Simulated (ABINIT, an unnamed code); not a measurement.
# MgTlF3 (Amm2): G0W0 with ABINIT, start to end

Aim: the G0W0 gap of MgTlF3 (Amm2) on LDA, step by step.

Method: LDA and many-body steps on it, plane waves, in ABINIT 10.8.3.

## 1. Starting point

It takes space group Amm2 (No. 38, orthorhombic). Conventional cell: a = 4.077 Å, b = 5.767 Å, c = 5.763 Å, α = 90.00°, β = 90.00°, γ = 90.00°. Mg has 6 F at 2.03 to 2.04 Å nearest. Nearest to Tl lie 12 F at 2.88 Å. Nearest to F lie 2 Mg at 2.04 Å. Nearest to F lie 2 Mg at 2.03 to 2.04 Å. Farther neighbours and most contacts between anions are not listed.

The cell and positions are those that the Materials Project relaxed with its own functionals (PBE, PBE+U or r2SCAN), kept fixed. Spin-orbit coupling is left out unless a step names it.

## 2. Ground state

This step: ABINIT 10.8.3; DFT, LDA, plane waves, norm-conserving pseudopotentials.

The ground-state density comes first.

Input file run.abi:

```
acell 3*1.0 Angstrom
rprim 
  4.077044878800 0.000000000000 0.000000000000
  0.000000000000 2.883305162700 2.881543206600
  0.000000000000 -2.883305162700 2.881543206600
ntypat 3
znucl 12 81 9
natom 5
typat 1 2 3 3 3
xred 
  0.000000000000 0.499222060000 0.499222060000
  0.500000000000 0.997749980000 0.997749980000
  0.500000000000 0.497407680000 0.497407680000
  0.000000000000 0.998264970000 0.497364630000
  0.000000000000 0.497364630000 0.998264970000
pp_dirpath "pseudos"
pseudos "Mg.upf, Tl.upf, F.upf"
ecut 38
ngkpt 6 6 6
nshiftk 1
shiftk 0 0 0
kptopt 1
chksymbreak 0
nband 28
occopt 1
tolvrs 1e-10
nstep 60
prtwf 0
optforces 0
optstress 0
indata_prefix "in"
outdata_prefix "out"
tmpdata_prefix "tmp"
```

Command:

```
> OMP_NUM_THREADS=1 mpirun -n 4 abinit run.abi > log
```

Numbers of over 12 decimals in the logs are rounded to 6 here.

The program printed:

```text
.Version 10.8.3 of ABINIT. v10.8.2 released Aug 2026.

 Symmetries : space group Am m 2 (# 38); Bravais oC (1-face-center ortho.)
================================================================================
 Values of the parameters that define the memory need of the present run
     intxc =       0    ionmov =       0      iscf =       7    lmnmax =       6
     lnmax =       6     mgfft =      45  mpssoang =       3    mqgrid =    3001
     natom =       5  nloc_mem =       1    nspden =       1   nspinor =       1
    nsppol =       1      nsym =       4    n1xccc =    2501    ntypat =       3
    occopt =       1   xclevel =       1
-    mband =          28        mffmem =           1         mkmem =          13
       mpw =        5137          nfft =       91125          nkpt =          52
================================================================================
  Rough estimation (10% accuracy) of disk space for files :
================================================================================

--------------------------------------------------------------------------------
------------- Echo of variables that govern the present computation ------------
--------------------------------------------------------------------------------
 -outvars: echo values of preprocessed input variables --------
            acell      1.8897261259E+00  1.8897261259E+00  1.8897261259E+00 Bohr

      chksymbreak           0
             ecut      3.80000000E+01 Hartree
-          fftalg         312

              ixc       -1012
              kpt      0.00000000E+00  0.00000000E+00  0.00000000E+00
                       1.66666667E-01  0.00000000E+00  0.00000000E+00
                       3.33333333E-01  0.00000000E+00  0.00000000E+00
                       5.00000000E-01  0.00000000E+00  0.00000000E+00
                       0.00000000E+00  1.66666667E-01  0.00000000E+00
                       1.66666667E-01  1.66666667E-01  0.00000000E+00
                       3.33333333E-01  1.66666667E-01  0.00000000E+00
                       5.00000000E-01  1.66666667E-01  0.00000000E+00
                       0.00000000E+00  3.33333333E-01  0.00000000E+00
   [... 39 further rows ...]
                       0.00000000E+00  5.00000000E-01  5.00000000E-01
                       1.66666667E-01  5.00000000E-01  5.00000000E-01
                       outvar_i_n : Printing only first  50 k-points.
         kptrlatt        6    0    0      0    6    0      0    0    6
          kptrlen      4.62192644E+01
P           mkmem          13
            natom           5
            nband          28
            ngfft          45      45      45
             nkpt          52
            nstep          60
             nsym           4
           ntypat           3
              occ      2.000000  2.000000  2.000000  2.000000  2.000000  2.000000
                       2.000000  2.000000  2.000000  2.000000  2.000000  2.000000
                       2.000000  2.000000  2.000000  2.000000  2.000000  2.000000
                       2.000000  2.000000  2.000000  2.000000  0.000000  0.000000
                       0.000000  0.000000  0.000000  0.000000
        optforces           0
        optstress           0
            prtwf           0
            rprim      4.0770448788E+00  0.0000000000E+00  0.0000000000E+00
[...]
spgroup          38

           tolvrs      1.00000000E-10

             xred      0.0000000000E+00  4.9922206000E-01  4.9922206000E-01
[...]
znucl       12.00000   81.00000    9.00000

================================================================================

 chkinp: Checking input parameters for consistency.

================================================================================
== DATASET  1 ==================================================================
-   mpi_nproc: 4, omp_nthreads: 1 (-1 if OMP is not activated)

--- !DatasetInfo
iteration_state: {dtset: 1, }
dimensions: {natom: 5, nkpt: 52, mband: 28, nsppol: 1, nspinor: 1, nspden: 1, mpw: 5137, }
cutoff_energies: {ecut:  38.0, pawecutdg:  -1.0, }
electrons: {nelect:   4.40000000E+01, charge:   0.00000000E+00, occopt:   1.00000000E+00, tsmear:   1.00000000E-02, }

 Real(R)+Recip(G) space primitive vectors, cartesian coordinates (Bohr,Bohr^-1):
 R(1)=  7.7044982  0.0000000  0.0000000  G(1)=  0.1297943  0.0000000  0.0000000
 R(2)=  0.0000000  5.4486571  5.4453275  G(2)=  0.0000000  0.0917657  0.0918218
 R(3)=  0.0000000 -5.4486571  5.4453275  G(3)=  0.0000000 -0.0917657  0.0918218
 Unit cell volume ucvol=  4.5718064E+02 bohr^3
 Angles (23,13,12)=  9.00350235E+01  9.00000000E+01  9.00000000E+01 degrees

 getcut: wavevector=  0.0000  0.0000  0.0000  ngfft=  45  45  45
         ecut(hartree)=     38.000   => boxcut(ratio)=   2.05803

--- Pseudopotential description ------------------------------------------------
- Mg Generated using ONCVPSP code by D. R. Hamann
- 12.00000  10.00000  180309                  znucl, zion, pspdat
12 -1012 1 -1 1510                            pspcod,pspxc,lmax,lloc,mmax
     nproj     2     2     0
  pspatm : epsatm=    9.23542517
         --- l  ekb(1:nproj) -->
[...]
pspatm: atomic psp has been read  and splines computed

- Tl Generated using ONCVPSP code by D. R. Hamann
- 81.00000  13.00000  180309                  znucl, zion, pspdat
12 -1012 2 -1 1936                            pspcod,pspxc,lmax,lloc,mmax
     nproj     2     2     2
  pspatm : epsatm=   37.12709760
         --- l  ekb(1:nproj) -->
[...]
pspatm: atomic psp has been read  and splines computed

- F Generated using ONCVPSP code by D. R. Hamann
-  9.00000   7.00000  201202                  znucl, zion, pspdat
12 -1012 2 -1 824                             pspcod,pspxc,lmax,lloc,mmax
     nproj     2     2     1
  pspatm : epsatm=    4.94580260
         --- l  ekb(1:nproj) -->
[...]
2   -2.364936
 pspatm: atomic psp has been read  and splines computed

   2.69279694E+03                                ecore*ucvol(ha*bohr**3)
--------------------------------------------------------------------------------

_setup2: Arith. and geom. avg. npw (full set) are    5114.356    5114.341

================================================================================

--- !BeginCycle
iteration_state: {dtset: 1, }
solver: {iscf: 7, nstep: 60, nline: 4, wfoptalg: 0, }
tolerances: {tolvrs: 1.00E-10, }

     iter   Etot(hartree)      deltaE(h)  residm     vres2
 ETOT  1  -193.57513354190    -1.936E+02 3.398E-01 4.492E+02
 ETOT  2  -193.84183120414    -2.667E-01 9.281E-02 2.413E+02
 ETOT  3  -193.94239517819    -1.006E-01 1.517E-02 2.609E+01
 ETOT  4  -193.94884560257    -6.450E-03 5.516E-03 1.381E+00
 ETOT  5  -193.94921864497    -3.730E-04 3.605E-03 1.095E-01
 ETOT  6  -193.94924908278    -3.044E-05 1.616E-03 2.044E-02
 ETOT  7  -193.94925387153    -4.789E-06 1.275E-03 1.572E-03
 ETOT  8  -193.94925435911    -4.876E-07 1.021E-03 2.721E-05
 ETOT  9  -193.94925436246    -3.345E-09 7.522E-04 4.388E-06
 ETOT 10  -193.94925436344    -9.780E-10 5.179E-04 9.078E-08
 ETOT 11  -193.94925436346    -2.123E-11 4.456E-04 7.576E-09
 ETOT 12  -193.94925436346    -2.444E-12 2.822E-04 1.878E-10
 ETOT 13  -193.94925436346     1.648E-12 2.229E-04 3.179E-12

 At SCF step   13       vres2   =  3.18E-12 < tolvrs=  1.00E-10 =>converged.

--- !ResultsGS
iteration_state: {dtset: 1, }
comment   : Summary of ground state results
lattice_vectors:
- [  7.7044982,   0.0000000,   0.0000000, ]
- [  0.0000000,   5.4486571,   5.4453275, ]
- [  0.0000000,  -5.4486571,   5.4453275, ]
lattice_lengths: [   7.70450,    7.70321,    7.70321, ]
lattice_angles: [ 90.035,  90.000,  90.000, ] # degrees, (23, 13, 12)
lattice_volume:   4.5718064E+02
convergence: {deltae:  1.648E-12, res2:  3.179E-12, residm:  2.229E-04, diffor:  0.000E+00, }
etotal    :  -1.93949254E+02
entropy   :   0.00000000E+00
fermie    :   7.11812918E-02
cartesian_stress_tensor: null
pressure_GPa: null
xred      :
- [  0.0000E+00,   4.9922E-01,   4.9922E-01, Mg]
- [  5.0000E-01,   9.9775E-01,   9.9775E-01, Tl]
- [  5.0000E-01,   4.9741E-01,   4.9741E-01,  F]
- [  0.0000E+00,   9.9826E-01,   4.9736E-01,  F]
- [  0.0000E+00,   4.9736E-01,   9.9826E-01,  F]
cartesian_forces: null
force_length_stats: {min: null, max: null, mean: null, }

 Integrated electronic density in atomic spheres:
 ------------------------------------------------
 Atom  Sphere_radius  Integrated_density
[...]
================================================================================

 ----iterations are completed or convergence reached----

 Mean square residual over all n,k,spin=   83.126E-08; max=  22.292E-05
 reduced coordinates (array xred) for    5 atoms
       0.000000000000      0.499222060000      0.499222060000
       0.500000000000      0.997749980000      0.997749980000
       0.500000000000      0.497407680000      0.497407680000
       0.000000000000      0.998264970000      0.497364630000
       0.000000000000      0.497364630000      0.998264970000
 rms dE/dt=  0.0000E+00; max dE/dt=  0.0000E+00; dE/dt below (all hartree)
    1       0.000000000000      0.000000000000      0.000000000000
    2       0.000000000000      0.000000000000      0.000000000000
    3       0.000000000000      0.000000000000      0.000000000000
    4       0.000000000000      0.000000000000      0.000000000000
    5       0.000000000000      0.000000000000      0.000000000000

 cartesian coordinates (angstrom) at end:
    1      0.000000     0.000000     2.877060
    2      2.038522     0.000000     5.750119
    3      2.038522     0.000000     2.866603
    4      0.000000     1.444249     4.309721
    5      0.000000    -1.444249     4.309721
 length scales=  1.889726125908  1.889726125908  1.889726125908 bohr
              =  1.000000000000  1.000000000000  1.000000000000 angstroms
 prteigrs : about to open file out_EIG
 Fermi (or HOMO) energy (hartree) =   0.07118   Average Vxc (hartree)=  -0.40668
 Eigenvalues (hartree) for nkpt=  52  k points:
 kpt#   1, nband= 28, wtk=  0.00463, kpt=  0.0000  0.0000  0.0000 (reduced coord)
  -2.57650   -1.37926   -1.37926   -1.37925   -0.71552   -0.69046   -0.69044   -0.23678
  -0.23678   -0.23337   -0.23337   -0.23337   -0.09020   -0.09019   -0.09018   -0.04213
  -0.01835   -0.01834   -0.01830   -0.01449   -0.01445   -0.01443    0.37279    0.38961
   0.38967    0.38971    0.49279    0.49279
 prteigrs : prtvol=0 or 1, do not print more k-points.

--- !EnergyTerms
iteration_state     : {dtset: 1, }
comment             : Components of total free energy in Hartree
kinetic             :  1.13704151043496E+02
hartree             :  5.06668085424123E+01
xc                  : -4.29279624532356E+01
Ewald energy        : -1.24514572615810E+02
psp_core            :  5.89000645442281E+00
local_psp           : -1.59922374112744E+02
non_local_psp       : -3.68453112219985E+01
total_energy        : -1.93949254363457E+02
total_energy_eV     : -5.27762807260405E+03
band_energy         : -2.07367840555762E+01

== END DATASET(S) ==============================================================
================================================================================

 -outvars: echo values of variables after computation  --------
           etotal     -1.9394925436E+02
            nband          28
             nkpt          52
          spgroup          38
 [... the other variables as echoed above ...]

 Calculation completed.
```

It took 2.5 min on 4 MPI ranks of Arm Neoverse N1, shared host; peak memory 0.41 GiB.

Numbers from this step:

| Quantity | Value |
| --- | --- |
| total energy | -5277.6281 eV |
| gap | 4.044 eV |
| k of the valence top | 0.5, 0.5, 0 |
| k of the conduction bottom | 0, 0.5, 0 |
| least direct gap | 4.055 eV |

The gap is indirect, with the least direct gap 0.011 eV higher.

(Part 1 of 3 ends here.)

[Paths, hosts, dates, memory and timing lines, banners, echoed tables and standing remarks are left out of the program output.]

[Logs are printed without paths, hosts, clocks, repeated set-up lines and the standing remarks that a program may print on its own settings, such as how far it seeks lower states.]

[Runs of the session that timed out or met a known fault of the program may be left out.]

[Hosts, paths, dates, database ids (printed as entryN), source tags and the programs' standing remarks are cut or masked in the printed files.]

[G0W0 gaps are taken among the corrected bands and points alone; a level outside them can change the order at an edge.]

[Where the unnamed code stands beside ABINIT at settings called matched, ABINIT's density can come from a denser mesh and the files from another edition; pairs whose starting gaps differed by over 0.03 eV were left out, so agreement reads better than it is.]
